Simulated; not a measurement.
Potential energy curve for Be2, singlet.

Computed with FIC NEVPT4(SD) on CASSCF(4,8)/cc-pVQZ, frozen core.

The batch members p0 to p19 hold the bond at 1.88, 2.04, 2.11, 2.30, 2.41, 2.52, 2.62, 2.69, 2.79, 2.90, 3.07, 3.41, 3.78, 4.16, 4.57, 5.00, 5.49, 6.15, 6.84, 7.52 Å.

Input:

Input for the program:
```yaml
# input.yaml
basis:
  gaussian: { orbitals: cc-pvqz }
correlation:
  method: fic_nevpt4_sd
  electrons: outside_noble_gas
  active_space:
    shells:
      - { l: s, shell: 2, species: Be }
      - { l: p, shell: 2, species: Be }
    window: { electrons: 4, orbitals: 8 }
scf:
  omitted_lower_state_checks: [cluster_reference, increment]
batch:
  members: [p0.yaml, p1.yaml, p2.yaml, p3.yaml, p4.yaml, p5.yaml, p6.yaml, p7.yaml, p8.yaml, p9.yaml, p10.yaml, p11.yaml, p12.yaml, p13.yaml, p14.yaml, p15.yaml, p16.yaml, p17.yaml, p18.yaml, p19.yaml]

# p10.yaml, one of the 20 members of this batch
crystal:
  periodic: [false, false, false]
  atoms:
    - { symbol: Be, position_ang: [0.0, 0.0, 0.0] }
    - { symbol: Be, position_ang: [0.0, 0.0, 3.07] }
total_charge: 0
magnetization:
  spin_polarized: false
```

Lines of the output on each member:

```
Member 1: Total energy: -795.42087252 eV, -29.2311779096 hartree
Member 1: Checks for a lower state left out: starts, cluster_reference, orbital_swaps, neighbouring_geometries, increment
Member 3: Total energy: -795.64201391 eV, -29.2393047055 hartree
Member 3: Checks for a lower state left out: starts, cluster_reference, orbital_swaps, neighbouring_geometries, increment
Member 0: Total energy: -795.02121448 eV, -29.2164907474 hartree
Member 0: Checks for a lower state left out: starts, cluster_reference, orbital_swaps, neighbouring_geometries, increment
Member 2: Total energy: -795.51844917 eV, -29.2347637852 hartree
Member 2: Checks for a lower state left out: starts, cluster_reference, orbital_swaps, neighbouring_geometries, increment
Member 4: Total energy: -795.66074475 eV, -29.2399930514 hartree
Member 4: Checks for a lower state left out: starts, cluster_reference, orbital_swaps, neighbouring_geometries, increment
Member 7: Total energy: -795.64804420 eV, -29.2395263147 hartree
Member 7: Checks for a lower state left out: starts, cluster_reference, orbital_swaps, neighbouring_geometries, increment
Member 6: Total energy: -795.65448467 eV, -29.2397629976 hartree
Member 6: Checks for a lower state left out: starts, cluster_reference, orbital_swaps, neighbouring_geometries, increment
Member 5: Total energy: -795.66138141 eV, -29.2400164483 hartree
Member 5: Checks for a lower state left out: starts, cluster_reference, orbital_swaps, neighbouring_geometries, increment
Member 8: Total energy: -795.63866477 eV, -29.2391816271 hartree
Member 8: Checks for a lower state left out: starts, cluster_reference, orbital_swaps, neighbouring_geometries, increment
Member 9: Total energy: -795.62969646 eV, -29.2388520476 hartree
Member 9: Checks for a lower state left out: starts, cluster_reference, orbital_swaps, neighbouring_geometries, increment
Member 10: Total energy: -795.62001708 eV, -29.2384963369 hartree
Member 10: Checks for a lower state left out: starts, cluster_reference, orbital_swaps, neighbouring_geometries, increment
Member 11: Total energy: -795.61225029 eV, -29.2382109129 hartree
Member 11: Checks for a lower state left out: starts, cluster_reference, orbital_swaps, increment
Member 13: Total energy: -795.60714604 eV, -29.2380233349 hartree
Member 13: Checks for a lower state left out: starts, cluster_reference, orbital_swaps, increment
Member 14: Total energy: -795.60370575 eV, -29.2378969066 hartree
Member 14: Checks for a lower state left out: starts, cluster_reference, orbital_swaps, increment
Member 12: Total energy: -795.60981918 eV, -29.2381215713 hartree
Member 12: Checks for a lower state left out: starts, cluster_reference, orbital_swaps, increment
Member 15: Total energy: -795.60062841 eV, -29.2377838164 hartree
Member 15: Checks for a lower state left out: starts, cluster_reference, orbital_swaps, increment
Member 17: Total energy: -795.59623773 eV, -29.2376224623 hartree
Member 17: Checks for a lower state left out: starts, cluster_reference, orbital_swaps, increment
Member 18: Total energy: -795.59516150 eV, -29.2375829114 hartree
Member 18: Checks for a lower state left out: starts, cluster_reference, orbital_swaps, increment
Member 16: Total energy: -795.59819648 eV, -29.2376944448 hartree
Member 16: Checks for a lower state left out: starts, cluster_reference, orbital_swaps, increment
Member 19: Total energy: -795.59462052 eV, -29.2375630307 hartree
Member 19: Checks for a lower state left out: starts, cluster_reference, orbital_swaps, increment
```
